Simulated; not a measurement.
# Meshes and cutoff for the phonons of AgS (built on the sites of a database entry of CuO)

Aim: how dense must the meshes and how high the cutoff be for the phonons of AgS (built on the sites of a database entry of CuO)?

Method: DFT LDA, scalar-relativistic, plane waves, PAW.

This is a report of a sequence of runs, with most program output left out.

The structure was built from a prototype and need not be the compound's stable phase.

**1. Starting point**

It takes space group Fm-3m (No. 225, cubic). The conventional cell has a = 5.128 Å, b = 5.128 Å, c = 5.128 Å, α = 90.00°, β = 90.00°, γ = 90.00°. Nearest to Ag lie 6 S at 2.56 Å. S has 6 Ag at 2.56 Å nearest. Farther neighbours and most contacts between anions are not listed.

**2. Tight relaxation**

Phonons need a cell at rest on their own settings, so the relaxation is repeated with tight tolerances on forces and stress, using the mesh and the filling of the phonon run that follows.

Contents of input.yaml:

```yaml
crystal:
  lattice:
    - [0.0, 2.5641949983, 2.5641949983]
    - [2.5641949983, 0.0, 2.5641949983]
    - [2.5641949983, 2.5641949983, 0.0]
  atoms:
    - { symbol: Ag, position: [0.0, 0.0, 0.0] }
    - { symbol: S, position: [0.5, 0.5, 0.5] }
kpoints:
  mp_grid: { grid: [12, 12, 12] }
hamiltonian:
  xc: lda
scf:
  occupations: { method: methfessel_paxton, width: 0.15 }
output:
  forces: true
  stress: true
  eigenvalues: true
relax:
  adjacent_minimum: "off"
  f_tol: 0.001
  max_steps: 60
  cell: { stress_tol: 0.01 }
```

Started as:

```console
$ dft run input.yaml --threads 8 --pin off --max-ram 14336MiB --backend cpu --events-out ev --progress --plain --runs-dir out
```

It took 1.1 s on 8 threads of Arm Neoverse V2, shared host; peak memory 0.35 GiB; 6 s of CPU time.

This run has no spin polarisation although its electron count is odd.

Little changed from the start: no atom moved by 0.005 Å and no cell edge by 0.1 %.

This step gave:

* pressure: 0.002341 GPa
* volume per atom: 16.85 Å³
* gap on the k-mesh: 0 eV

The forces vanish by symmetry and the pressure is 0.002 GPa, within the tolerances set. The cell now holds 16.85 Å³/atom.

**3. Response at finite wavevector**

Stability and thermal properties need the whole zone. Linear response on a 4×4×4 q mesh gives force constants as far as a supercell of that size would.

Contents of input.yaml:

```yaml
crystal:
  lattice:
    - [0.0, 2.5638909926, 2.5638909926]
    - [2.5638909926, 0.0, 2.5638909926]
    - [2.5638909926, 2.5638909926, 0.0]
  atoms:
    - { symbol: Ag, position: [0.0, 0.0, 0.0] }
    - { symbol: S, position: [0.5, 0.5, 0.5] }
kpoints:
  mp_grid: { grid: [12, 12, 12] }
hamiltonian:
  xc: lda
scf:
  occupations: { method: methfessel_paxton, width: 0.15 }
output:
  eigenvalues: true
phonons:
  method: dfpt
  qmesh: [4, 4, 4]
  temperatures: { t_max: 1000, t_step: 50 }
  qpath:
    path:
      - [[0.0, 0.0, 0.0], [0.5, 0.0, 0.5], [0.625, 0.25, 0.625]]
      - [[0.375, 0.375, 0.75], [0.0, 0.0, 0.0], [0.5, 0.5, 0.5], [0.5, 0.25, 0.75], [0.5, 0.0, 0.5]]
    npoints: 10
```

Elapsed: 1.8 min, on 8 threads; peak memory 2.3 GiB; 13 min of CPU time.

This step gave:

| Item | Value |
| --- | --- |
| sum-rule residual before enforcement | 1.01e-5 eV/Å² |
| lowest frequency on the path | -113.9 cm⁻¹ |
| point group | m-3m |
| highest frequency on the path or at a solved wavevector | 282.8 cm⁻¹ |
| highest optical mode at the zone centre (no LO-TO term) | 248.7 cm⁻¹ |
| lowest optical zone-centre mode | 248.7 cm⁻¹ |
| lowest mode on the q mesh (acoustic modes at Γ apart) | -117.7 cm⁻¹ |

Frequencies (cm⁻¹) solved at each irreducible wavevector; negative means imaginary. Frequencies by wavevector, by row:

| q in reciprocal lattice units | star | mode 1 | mode 2 | mode 3 | mode 4 | mode 5 | mode 6 |
| --- | --- | --- | --- | --- | --- | --- | --- |
| 0 0 0 | 1 | 0 | 0 | 0 | 248.7 | 248.7 | 248.7 |
| 0 0 0.25 | 8 | 63.3 | 63.3 | 111 | 192.3 | 192.3 | 229.4 |
| 0 0 -0.5 | 4 | -93.9 | -93.9 | 119.9 | 119.9 | 152.1 | 243.2 |
| 0 0.25 0.25 | 6 | 42.2 | 42.2 | 95.9 | 137.2 | 247.2 | 247.2 |
| 0 0.25 -0.5 | 24 | 80.1 | 105.3 | 112.5 | 210.7 | 212.7 | 259.3 |
| 0 0.25 -0.25 | 12 | -117.7 | 69 | 123.3 | 141.1 | 188.7 | 246 |
| 0 -0.5 -0.5 | 3 | 58.1 | 58.1 | 97 | 264.2 | 264.2 | 279.2 |
| 0.25 -0.5 -0.25 | 6 | 80.3 | 80.3 | 92.7 | 128.4 | 259.7 | 259.7 |

Interpolated from a 4×4×4 q mesh. The phonon branches at the labelled points (cm⁻¹):

| point | branch 1 | branch 2 | branch 3 | branch 4 | branch 5 | branch 6 |
| --- | --- | --- | --- | --- | --- | --- |
| Γ | 0 | 0 | 0 | 249 | 249 | 249 |
| halfway | 42 | 42 | 96 | 137 | 247 | 247 |
| X | 58 | 58 | 97 | 264 | 264 | 279 |
| halfway | 65 | 73 | 99 | 253 | 253 | 282 |
| U | 67 | 99 | 103 | 211 | 227 | 280 |
| jump to K | 67 | 99 | 103 | 211 | 227 | 280 |
| halfway | -68 | 50 | 126 | 128 | 192 | 245 |
| Γ | 0 | 0 | 0 | 249 | 249 | 249 |
| halfway | 63 | 63 | 111 | 192 | 192 | 229 |
| L | -94 | -94 | 120 | 120 | 152 | 243 |
| halfway | 63 | 98 | 129 | 136 | 206 | 252 |
| W | 80 | 80 | 93 | 128 | 260 | 260 |
| halfway | 66 | 82 | 98 | 214 | 263 | 279 |
| X | 58 | 58 | 97 | 264 | 264 | 279 |

Symmetry leaves 8 wavevectors to solve. The lowest mode among them, the acoustic zeros apart, lies at q = (0, 0.25, -0.25) and is imaginary, 117.7i cm⁻¹, so the energy falls along it.

**4. Another q mesh, q mesh 2×2×2**

The q mesh is changed to 2×2×2, to see how far the force constants must reach.

Changes to input.yaml since step 3:

```diff
@@ -18,3 +18,3 @@
   method: dfpt
-  qmesh: [4, 4, 4]
+  qmesh: [2, 2, 2]
   temperatures: { t_max: 1000, t_step: 50 }
```

The job ended after 17 s (8 threads; peak memory 0.89 GiB).

Numbers from this step:

| Item | Value |
| --- | --- |
| lowest frequency on the path | -93.87 cm⁻¹ |
| highest frequency on the path or at a solved wavevector | 279.3 cm⁻¹ |
| lowest mode on the q mesh (acoustic modes at Γ apart) | -93.87 cm⁻¹ |

Frequencies (cm⁻¹) solved at each irreducible wavevector; negative means imaginary. Frequencies by wavevector, by row:

| q in reciprocal lattice units | star | mode 1 | mode 2 | mode 3 | mode 4 | mode 5 | mode 6 |
| --- | --- | --- | --- | --- | --- | --- | --- |
| 0 0 0 | 1 | 0 | 0 | 0 | 248.7 | 248.7 | 248.7 |
| 0 0 -0.5 | 4 | -93.9 | -93.9 | 119.9 | 119.9 | 152.1 | 243.2 |
| 0 -0.5 -0.5 | 3 | 58.1 | 58.1 | 97 | 264.2 | 264.2 | 279.2 |

Interpolated from a 2×2×2 q mesh, rough between the solved points. The phonon branches at the labelled points (cm⁻¹):

| point | branch 1 | branch 2 | branch 3 | branch 4 | branch 5 | branch 6 |
| --- | --- | --- | --- | --- | --- | --- |
| Γ | 0 | 0 | 0 | 249 | 249 | 249 |
| halfway | -37 | -37 | 128 | 209 | 234 | 234 |
| X | 58 | 58 | 97 | 264 | 264 | 279 |
| halfway | 59 | 73 | 92 | 250 | 260 | 271 |
| U | 64 | 76 | 103 | 209 | 250 | 251 |
| jump to K | 64 | 76 | 103 | 209 | 250 | 251 |
| halfway | -61 | 41 | 124 | 152 | 220 | 230 |
| Γ | 0 | 0 | 0 | 249 | 249 | 249 |
| halfway | -43 | -43 | 103 | 189 | 189 | 248 |
| L | -94 | -94 | 120 | 120 | 152 | 243 |
| halfway | 47 | 48 | 128 | 146 | 191 | 252 |
| W | 66 | 66 | 124 | 209 | 248 | 248 |
| halfway | 57 | 88 | 88 | 241 | 255 | 265 |
| X | 58 | 58 | 97 | 264 | 264 | 279 |

On this path the spectrum ends at 279 cm⁻¹ (at X). A branch goes imaginary (drawn negative), down to -93.9 cm⁻¹ at L, so this structure is not a minimum of the harmonic energy.

**5. Another q mesh, q mesh 3×3×3**

The q mesh is changed to 3×3×3, to see how far the force constants must reach.

Changes to input.yaml since step 4:

```diff
@@ -18,3 +18,3 @@
   method: dfpt
-  qmesh: [2, 2, 2]
+  qmesh: [3, 3, 3]
   temperatures: { t_max: 1000, t_step: 50 }
```

It took 45 s on 8 threads; peak memory 1.4 GiB; 5.5 min of CPU time.

**6. Another q mesh, q mesh 6×6×6**

The q mesh is changed to 6×6×6, to see how far the force constants must reach.

Changes to input.yaml since step 5:

```diff
@@ -18,3 +18,3 @@
   method: dfpt
-  qmesh: [3, 3, 3]
+  qmesh: [6, 6, 6]
   temperatures: { t_max: 1000, t_step: 50 }
```

It took 5.5 min on 8 threads; peak memory 2.3 GiB.

**7. The series together**

Times are for 8 threads of Arm Neoverse V2, shared host. The series side by side:

| no. | q mesh | k-mesh | lowest frequency on the path (cm⁻¹) | time | memory (GiB) |
| --- | --- | --- | --- | --- | --- |
| 1 | 2×2×2 | 12×12×12 | -93.87 | 17 s | 0.89 |
| 2 | 3×3×3 | 12×12×12 | -36.72 | 45 s | 1.4 |
| 3 | 6×6×6 | 12×12×12 | -97.29 | 5.5 min | 2.3 |

The runs together. Table of phonon density of states by wavenumber; read off at these points; values in 1/cm⁻¹/cell:

| wavenumber (cm⁻¹) | 2×2×2, 12×12×12 | 3×3×3, 12×12×12 | 6×6×6, 12×12×12 |
| --- | --- | --- | --- |
| -92 | 3.1e-4 | - | 0.00247 |
| -82 | 0.0024 | - | 0.0028 |
| -72 | 0.00425 | - | 0.00212 |
| -62 | 0.0101 | - | 0.00192 |
| -58 | 0.0155 | - | 0.00197 |
| -52 | 0.0155 | - | 0.00201 |
| -42 | 0.0149 | - | 0.00206 |
| -32 | 0.0115 | 1.0e-4 | 0.00169 |
| -22 | 0.00994 | 2.3e-4 | 0.00151 |
| -12 | 0.00665 | 3.0e-4 | 0.0015 |
| -2 | 0.00521 | 3.7e-4 | 0.00154 |
| 8 | 0.00499 | 5.2e-4 | 0.00169 |
| 18 | 0.00548 | 0.00108 | 0.00246 |
| 28 | 0.0074 | 0.00239 | 0.00404 |
| 38 | 0.0107 | 0.00517 | 0.00868 |
| 48 | 0.0163 | 0.0154 | 0.0152 |
| 58 | 0.0295 | 0.0412 | 0.0250 |
| 68 | 0.0211 | 0.0428 | 0.0328 |
| 78 | 0.02 | 0.0423 | 0.0429 |
| 88 | 0.00977 | 0.0344 | 0.0249 |
| 102 | 0.0141 | 0.0101 | 0.0334 |
| 112 | 0.0223 | 0.0292 | 0.0382 |
| 122 | 0.0394 | 0.0377 | 0.0352 |
| 132 | 0.0102 | 0.0182 | 0.0234 |
| 142 | 0.0173 | 0.0181 | 0.0372 |
| 152 | 0.0149 | 0.0159 | 0.0121 |
| 162 | 0.0138 | 0.0164 | 0.009 |
| 172 | 0.0139 | 0.0147 | 0.00878 |
| 182 | 0.0148 | 0.0142 | 0.0111 |
| 192 | 0.0159 | 0.0166 | 0.0126 |
| 202 | 0.0177 | 0.0156 | 0.0128 |
| 212 | 0.0193 | 0.0159 | 0.0131 |
| 222 | 0.0218 | 0.0256 | 0.0154 |
| 232 | 0.0270 | 0.0362 | 0.0215 |
| 242 | 0.0545 | 0.0371 | 0.0529 |
| 248 | 0.0703 | 0.0287 | 0.048 |
| 252 | 0.0459 | 0.0256 | 0.0444 |
| 262 | 0.0123 | 0.0237 | 0.0285 |
| 272 | 0.00283 | 0.00793 | 0.0120 |
| 282 | 0 | 0.0043 | 0 |

The runs together, line Ag. Table of partial phonon density of states, Ag by wavenumber; read off at these points; values in 1/cm⁻¹/cell:

| wavenumber (cm⁻¹) | 2×2×2, 12×12×12 | 3×3×3, 12×12×12 | 6×6×6, 12×12×12 |
| --- | --- | --- | --- |
| -100.0 | 0 | - | 1.4e-6 |
| -90.0 | 5.1e-5 | - | 4.8e-5 |
| -80.0 | 2.7e-4 | - | 3.1e-5 |
| -70.0 | 0.00158 | - | 1.5e-4 |
| -60.0 | 0.00644 | - | 2.2e-5 |
| -50.0 | 0.00773 | - | 3.0e-5 |
| -45.2 | 0.00936 | - | 3.8e-5 |
| -40.0 | 0.00820 | 0 | 1.9e-4 |
| -30.0 | 0.00662 | 9.6e-6 | 2.1e-4 |
| -20.0 | 0.00723 | 0 | 3.3e-4 |
| -10.0 | 0.00385 | 0 | 1.2e-4 |
| 0.0 | 1.7e-4 | 5.0e-5 | 4.0e-5 |
| 10.0 | 0.00187 | 1.1e-4 | 2.2e-4 |
| 20.0 | 0.00289 | 3.3e-4 | 8.3e-4 |
| 30.0 | 0.00701 | 0.00145 | 0.00255 |
| 40.0 | 0.00594 | 0.00374 | 0.00632 |
| 50.0 | 0.0134 | 0.0136 | 0.0119 |
| 60.0 | 0.0176 | 0.0260 | 0.0191 |
| 70.0 | 0.0136 | 0.0292 | 0.0278 |
| 75.4 | 0.0117 | 0.0282 | 0.0309 |
| 80.0 | 0.0126 | 0.0275 | 0.0257 |
| 90.0 | 0.00897 | 0.0251 | 0.0199 |
| 100.0 | 0.0119 | 0.0173 | 0.0243 |
| 110.0 | 0.0182 | 0.0238 | 0.0276 |
| 118.1 | 0.0316 | 0.0326 | 0.0373 |
| 120.0 | 0.0325 | 0.0330 | 0.0368 |
| 125.6 | 0.0337 | 0.0303 | 0.0176 |
| 130.0 | 0.0258 | 0.0300 | 0.0211 |
| 140.0 | 0.0140 | 0.0164 | 0.0279 |
| 150.0 | 0.01000 | 0.00937 | 0.0106 |
| 153.2 | 0.0117 | 0.00750 | 0.00651 |
| 160.0 | 0.00751 | 0.00618 | 0.00388 |
| 170.0 | 0.00634 | 0.00474 | 0.00294 |
| 180.0 | 0.00609 | 0.00390 | 0.00160 |
| 190.0 | 0.00478 | 0.00306 | 0.00256 |
| 200.0 | 0.00578 | 0.00326 | 0.00244 |
| 210.0 | 0.00515 | 0.00289 | 0.00185 |
| 220.0 | 0.00621 | 0.00331 | 0.00276 |
| 230.0 | 0.00584 | 0.00468 | 0.00257 |
| 240.0 | 0.00758 | 0.00651 | 0.00611 |
| 250.0 | 0.00737 | 0.00398 | 0.00672 |
| 260.0 | 0.00274 | 0.00335 | 0.00502 |
| 270.0 | 5.8e-4 | 0.00154 | 0.00174 |
| 280.0 | 6.6e-5 | 4.9e-4 | 2.3e-4 |
| 290.0 | 0 | 2.0e-4 | 0 |

**8. Another k mesh, k-mesh 4×4×4, q mesh 2×2×2**

The k mesh is changed to 4×4×4 on a small fixed q mesh, to find the coarsest that serves.

Changes to input.yaml since step 6:

```diff
@@ -9,3 +9,3 @@
 kpoints:
-  mp_grid: { grid: [12, 12, 12] }
+  mp_grid: { grid: [4, 4, 4] }
 hamiltonian:
@@ -18,3 +18,3 @@
   method: dfpt
-  qmesh: [6, 6, 6]
+  qmesh: [2, 2, 2]
   temperatures: { t_max: 1000, t_step: 50 }
```

Run time: 2.2 s. Hardware: 8 threads; peak memory 0.38 GiB.

The run finished; it serves as a test, and its numbers are not taken as the result.

**9. Another k mesh, k-mesh 6×6×6, q mesh 2×2×2**

The k mesh is changed to 6×6×6 on a small fixed q mesh, to find the coarsest that serves.

Changes to input.yaml since step 8:

```diff
@@ -9,3 +9,3 @@
 kpoints:
-  mp_grid: { grid: [4, 4, 4] }
+  mp_grid: { grid: [6, 6, 6] }
 hamiltonian:
```

Wall time 3.7 s (8 threads); peak memory 0.47 GiB; 23 s of CPU time.

The run finished; it serves as a test, and its numbers are not taken as the result.

**10. Another k mesh, k-mesh 8×8×8, q mesh 2×2×2**

The k mesh is changed to 8×8×8 on a small fixed q mesh, to find the coarsest that serves.

Changes to input.yaml since step 9:

```diff
@@ -9,3 +9,3 @@
 kpoints:
-  mp_grid: { grid: [6, 6, 6] }
+  mp_grid: { grid: [8, 8, 8] }
 hamiltonian:
```

It took 6.6 s on 8 threads; peak memory 0.52 GiB; 44 s of CPU time.

Frequencies (cm⁻¹) solved at each irreducible wavevector; negative means imaginary. Frequencies by wavevector, by row:

| q in reciprocal lattice units | star | mode 1 | mode 2 | mode 3 | mode 4 | mode 5 | mode 6 |
| --- | --- | --- | --- | --- | --- | --- | --- |
| 0 0 0 | 1 | 0 | 0 | 0 | 261.2 | 261.2 | 261.2 |
| 0 0 -0.5 | 4 | -78.7 | -78.7 | 122.2 | 122.2 | 155.3 | 248.5 |
| 0 -0.5 -0.5 | 3 | 72.6 | 72.6 | 116.7 | 274.2 | 274.2 | 285.3 |

The highest optical mode at the zone centre (no LO-TO term) is 261.2 cm⁻¹, +12.6 cm⁻¹ against the base run.

**11. Another k mesh, q mesh 2×2×2**

The k mesh is changed to 12×12×12 on a small fixed q mesh, to find the coarsest that serves.

Changes to input.yaml since step 10:

```diff
@@ -9,3 +9,3 @@
 kpoints:
-  mp_grid: { grid: [8, 8, 8] }
+  mp_grid: { grid: [12, 12, 12] }
 hamiltonian:
```

Elapsed: 17 s, on 8 threads; peak memory 0.89 GiB.

Frequencies (cm⁻¹) solved at each irreducible wavevector; negative means imaginary. Frequencies by wavevector, by row:

| q in reciprocal lattice units | star | mode 1 | mode 2 | mode 3 | mode 4 | mode 5 | mode 6 |
| --- | --- | --- | --- | --- | --- | --- | --- |
| 0 0 0 | 1 | 0 | 0 | 0 | 248.7 | 248.7 | 248.7 |
| 0 0 -0.5 | 4 | -93.9 | -93.9 | 119.9 | 119.9 | 152.1 | 243.2 |
| 0 -0.5 -0.5 | 3 | 58.1 | 58.1 | 97 | 264.2 | 264.2 | 279.2 |

The highest optical mode at the zone centre (no LO-TO term) is 248.7 cm⁻¹, +0.0 cm⁻¹ against the base run.

**12. Another k mesh, k-mesh 18×18×18, q mesh 2×2×2**

The k mesh is changed to 18×18×18 on a small fixed q mesh, to find the coarsest that serves.

Changes to input.yaml since step 11:

```diff
@@ -9,3 +9,3 @@
 kpoints:
-  mp_grid: { grid: [12, 12, 12] }
+  mp_grid: { grid: [18, 18, 18] }
 hamiltonian:
```

Run time: 49 s. Hardware: 8 threads; peak memory 2.1 GiB.

The highest optical mode at the zone centre (no LO-TO term) is 252.0 cm⁻¹, +3.3 cm⁻¹ against the base run.

**13. Side by side**

Times are for 8 threads of Arm Neoverse V2, shared host. The runs compared:

| no. | k-mesh | lowest mode on the q mesh (acoustic modes at Γ apart) (cm⁻¹) | highest frequency on the path or at a solved wavevector (cm⁻¹) | time | memory (GiB) |
| --- | --- | --- | --- | --- | --- |
| 1 | 8×8×8 | -78.66 | 285.3 | 6.6 s | 0.52 |
| 2 | 12×12×12 | -93.87 | 279.3 | 17 s | 0.89 |
| 3 | 18×18×18 | -75.46 | 282.3 | 49 s | 2.1 |

The runs together. Table of phonon density of states by wavenumber; read off at these points; values in 1/cm⁻¹/cell:

| wavenumber (cm⁻¹) | 8×8×8 | 12×12×12 | 18×18×18 |
| --- | --- | --- | --- |
| -78 | 2.1e-4 | 0.00326 | 0 |
| -62 | 0.00401 | 0.0101 | 0.00351 |
| -52 | 0.0145 | 0.0155 | 0.0161 |
| -42 | 0.0137 | 0.0149 | 0.0155 |
| -28 | 0.00947 | 0.0114 | 0.00921 |
| -8 | 0.00513 | 0.00595 | 0.00599 |
| 8 | 0.00439 | 0.00499 | 0.00504 |
| 28 | 0.00659 | 0.0074 | 0.00714 |
| 42 | 0.0102 | 0.0127 | 0.0127 |
| 62 | 0.0175 | 0.0223 | 0.0301 |
| 72 | 0.0311 | 0.0209 | 0.0181 |
| 78 | 0.0255 | 0.02 | 0.0243 |
| 98 | 0.0224 | 0.0132 | 0.0121 |
| 112 | 0.0209 | 0.0223 | 0.0203 |
| 122 | 0.0409 | 0.0394 | 0.0400 |
| 132 | 0.0397 | 0.0102 | 0.0231 |
| 148 | 0.0145 | 0.0135 | 0.0127 |
| 168 | 0.0129 | 0.0137 | 0.0133 |
| 182 | 0.0135 | 0.0148 | 0.0144 |
| 202 | 0.0159 | 0.0177 | 0.0175 |
| 218 | 0.0192 | 0.0216 | 0.0202 |
| 238 | 0.0232 | 0.0378 | 0.0312 |
| 252 | 0.0783 | 0.0459 | 0.0575 |
| 272 | 0.00923 | 0.00283 | 0.00409 |
| 288 | 0 | - | - |

(Part 1 of 2 ends here.)

[Logs are printed without paths, hosts, clocks, repeated set-up lines and the standing remarks that a program may print on its own settings, such as how far it seeks lower states.]

[Hosts, paths, dates, database ids (printed as entryN), source tags and the programs' standing remarks are cut or masked in the printed files.]
